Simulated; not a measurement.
Isomer energy: PBE against PBE0 for 12 period-3 main-group species (kcal/mol; each level at its own relaxed geometries; where no basis is named, def2-TZVP; DFT functionals carry a dispersion term only where D3 is named).

```
species                                                                                                                                  quantity   PBE  PBE0  PBE − PBE0
--------------------------------------------  ---------------------------------------------------------------------------------------------------  ----  ----  ----------
FH3O2Si2, singlet                                                                                O=[SiH]O[SiH2]F (C1) above F[SiH]1O[SiH2]O1 (Cs)  35.5  40.5        -5.0
H5NSi2, singlet                                                             bonds 2 H–N, 4 H–Si, 1 N–Si, 1 Si–Si (C1) above N1[SiH2][SiH2]1 (C2v)  12.8  15.8        -3.1
CH9NSi2 (SMILES CN[SiH2][SiH3]), singlet                                                            [SiH3]CN[SiH3] (C1) above CN[SiH2][SiH3] (C1)   6.6   6.0        +0.6
C2H11NSi2, singlet                                                                              C[Si](C)(N)[SiH3] (C1) above C[SiH2]N[SiH2]C (C1)  10.6  12.2        -1.6
C3H12Si2 (SMILES CC[Si@H](C)[SiH3]), singlet                                              C[SiH2][C@H](C)[SiH3] (C1) above CC[Si@H](C)[SiH3] (C1)   3.3   2.4        +0.9
ClH3O2Si2, singlet                                                       O[Si@H]1O[Si@@H]1Cl (C1) above bonds 1 Cl–Si, 1 H–O, 2 H–Si, 3 O–Si (C1)   2.1   3.7        -1.6
C2H8Cl2Si2, singlet                                                                     C[SiH2][Si@H](Cl)CCl (C1) above C[Si@H](Cl)C[SiH2]Cl (C1)  41.7  44.1        -2.4
CH4Cl2Si2, singlet                                                                  Cl[C@@H]1[SiH2][Si@@H]1Cl (C1) above [SiH2]=C[SiH](Cl)Cl (Cs)  36.1  37.2        -1.1
C2H9NSi2, singlet                                                                              C[SiH2]NC=[SiH2] (C1) above CC[Si@H]1N[SiH2]1 (C1)  23.7  27.9        -4.2
[Al(Me)2(NH3)]+, singlet                      bonds 1 Al–C, 2 Al–H, 1 C–C, 4 C–H, 1 C–N, 3 H–N (C1) above bonds 2 Al–C, 1 Al–N, 6 C–H, 3 H–N (Cs)  54.1  53.8        +0.3
[C2H7OSi]+, singlet                                                             bonds 6 C–H, 2 C–O, 1 H–Si, 1 O–Si (Cs) above C[Si](C)=[OH+] (C1)  77.5  79.2        -1.7
CH6AlN (SMILES [CH3][AlH][NH2]), singlet                                bonds 1 Al–C, 3 Al–H, 1 C–H, 1 C–N, 2 H–N (Cs) above [CH3][AlH][NH2] (Cs)  63.0  65.1        -2.2
```

Over these rows PBE lies above PBE0 in 3 and below it in 9. Mean signed difference -1.75 kcal/mol (median -1.65), mean absolute 2.05 kcal/mol. Range: -5.0 (FH3O2Si2, singlet) to +0.9 (C3H12Si2 (SMILES CC[Si@H](C)[SiH3]), singlet); nearest: [Al(Me)2(NH3)]+, singlet.

Energies are electronic, between relaxed structures, without zero-point terms. PBE0 is itself an approximate functional, so these are differences between two approximations. How the rows were picked: each rests on the lowest structure that PBE0 found for a species, and only if it has the bonds drawn (isomer and cluster sets apart). 366 such values of this class stand on points that pass the checks (modes over 15 cm⁻¹, clear bonding, no singlet with degenerate open orbitals and, where defined, T1 under 0.022 for singlets or 0.03 for open shells and <S²> within 0.1 of the pure value); species with a large T1 in CCSD(T) are not taken. For 275 of them PBE reaches like points (same bonds, angles within 12°, torsions within 30°, angle sums at three-coordinate atoms within 8°) that pass too; the other 91 are left out, so the spread may be understated. These 12, one a species, are a random draw from those not tabulated elsewhere. Differences are taken before rounding.
